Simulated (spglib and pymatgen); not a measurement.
**Tm(MnSn)6 in P6/mmm**

Space group P6/mmm (No. 191); a = 5.670 Å, b = 5.670 Å, c = 9.144 Å, α = 90.00°, β = 90.00°, γ = 120.00°

```tsv
atom	site	symmetry	x	y	z
Tm	1a	6/mmm	0.0000	0.0000	0.0000
Mn	6i	2mm	0.5000	0.5000	0.2468
Sn	2d	-6m2	0.3333	0.6667	0.5000
Sn	2e	6mm	0.0000	0.0000	0.3335
Sn	2c	-6m2	0.3333	0.6667	0.0000
```

**Question.** Decompose the zone-centre vibrations into irreducible representations and say which are IR or Raman active.

**Answer.** Point group 6/mmm, 13 atoms in the primitive cell, 39 modes. Γ = 2A1g + 3B1g + B2g + 3E1g + 3E2g + 5A2u + B1u + B2u + 6E1u + E2u. Acoustic: A2u + E1u. IR active: 4A2u + 5E1u. Raman active: 2A1g + 3E1g + 3E2g. Silent: 3B1g + B2g + B1u + B2u + E2u. (Labels as in phonopy's character tables, standard setting.)

Coordinates from mp-4298 of the Materials Project (computed, not measured). Worked out with spglib and pymatgen to 0.01 Å.
